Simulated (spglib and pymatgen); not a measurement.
**Ce₂Ge₂IrRh in Pmc2₁**

```cif
data_Ce4Ge4Ir2Rh2
_chemical_formula_sum 'Ce4 Ge4 Ir2 Rh2'
_space_group_name_H-M_alt 'Pmc21'
_space_group_IT_number 26
_space_group_name_Hall 'P 2c -2'
_cell_length_a 4.45620
_cell_length_b 7.46520
_cell_length_c 7.13832
_cell_angle_alpha 90.000
_cell_angle_beta 90.000
_cell_angle_gamma 90.000
loop_
_atom_site_label
_atom_site_type_symbol
_atom_site_symmetry_multiplicity
_atom_site_Wyckoff_symbol
_atom_site_fract_x
_atom_site_fract_y
_atom_site_fract_z
_atom_site_occupancy
Ce1 Ce 2 b 0.50000 0.04889 0.02031 1
Ce2 Ce 2 a 0.00000 0.55306 0.48133 1
Ge1 Ge 2 b 0.50000 0.66389 0.17709 1
Ge2 Ge 2 a 0.00000 0.16629 0.32331 1
Ir1 Ir 2 b 0.50000 0.33649 0.28988 1
Rh1 Rh 2 a 0.00000 0.16408 0.70808 1
```

Problem. What layers does a cut along (110) meet, and what is the surface unit cell?

Solution. Surface mesh 7.138 Å × 8.694 Å, angle 90.0°, area 62.06 Å². The stacking repeats (up to a lateral shift) every 3.826 Å. Layers (atoms within 0.1 Å grouped), per mesh:

| layer | height (Å) | atoms | gap to next (Å) |
|---|---|---|---|
| 1 | 0.00 | Ir Ge2 Rh | 1.09 |
| 2 | 1.09 | Ce2 | 0.39 |
| 3 | 1.48 | Ce2 | 1.09 |
| 4 | 2.57 | Ge2 Rh Ir | 1.26 |

Structure: Materials Project mp-1226896, relaxed with DFT. Worked out with spglib and pymatgen to 0.01 Å.
